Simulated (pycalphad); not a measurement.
**Effect of Cu content in Al-Cu**

Computed with pycalphad from the COST 507 light-alloy database (1999), at 1 atm. These are 1990s assessments: newer ones move some temperatures and phases. Phase fractions are per mole of atoms.

```json
[
 {"alloy": "Al-12.56Cu (wt.%)", "liquidus (K)": "899", "first solid": "fcc", "solidus (K)": "821", "phases at 575 K": "fcc 0.83, ALCU_THETA 0.17"},
 {"alloy": "Al-18.2Cu (wt.%)", "liquidus (K)": "882", "first solid": "fcc", "solidus (K)": "821", "phases at 575 K": "fcc 0.74, ALCU_THETA 0.26"},
 {"alloy": "Al-23.43Cu (wt.%)", "liquidus (K)": "864", "first solid": "fcc", "solidus (K)": "821", "phases at 575 K": "fcc 0.66, ALCU_THETA 0.34"},
 {"alloy": "Al-32.93Cu (wt.%)", "liquidus (K)": "823", "first solid": "fcc", "solidus (K)": "821", "phases at 575 K": "ALCU_THETA 0.52, fcc 0.48"},
 {"alloy": "Al-55.37Cu (wt.%)", "liquidus (K)": "897", "first solid": "ALCU_ETA", "solidus (K)": "869", "phases at 575 K": "ALCU_THETA 0.93, ALCU_ETA 0.07"},
 {"alloy": "Al-66.74Cu (wt.%)", "liquidus (K)": "1062", "first solid": "ALCU_EPSILON", "solidus (K)": "869", "phases at 575 K": "ALCU_ETA 0.76, ALCU_THETA 0.24"}
]
```

Database names, with the compositions (at.%) that they take in these runs: ALCU_THETA: Al 67 Cu 32; ALCU_ETA: Cu 50 Al 49; ALCU_EPSILON: Cu 54-56 Al 44-46.
